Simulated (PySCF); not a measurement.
Computed shifts of a molecule C2H11FSi3, PBE0/pcSseg-1 (PySCF), GIAO, gas phase, atoms alike by connectivity averaged where their shifts nearly agree, in ppm (number of nuclei): ¹⁹F: -299.2 (1). ¹³C: 80.8 (1), -12.2 (1). ²⁹Si: -34.5 (1), -67.2 (1), -68.5 (1). ¹H: 5.16 (1), 4.68 (1), 4.48 (1), 4.32 (3), 4.28 (3), -0.07 (2). References: ¹⁹F against CFCl3 (σ = 167.2 ppm); ¹³C against TMS (σ = 186.3 ppm); ²⁹Si against TMS (σ = 352.7 ppm); ¹H against TMS (σ = 31.56 ppm), references at their B3LYP-D3(BJ)/def2-TZVP geometries, non-relativistic. The structure is a stationary point at B3LYP-D3(BJ)/def2-SVP. One conformer was computed; it need not be the lowest.

**Question.** Which structure fits?
A. F[C@@H]([SiH3])[SiH2]C[SiH3]
B. C[Si](C)(F)[SiH2][SiH3]
C. F[SiH2][SiH2]CC[SiH3]
D. C[SiH2][SiH2][Si@@H](C)F

**Answer.** A, F[C@@H]([SiH3])[SiH2]C[SiH3]
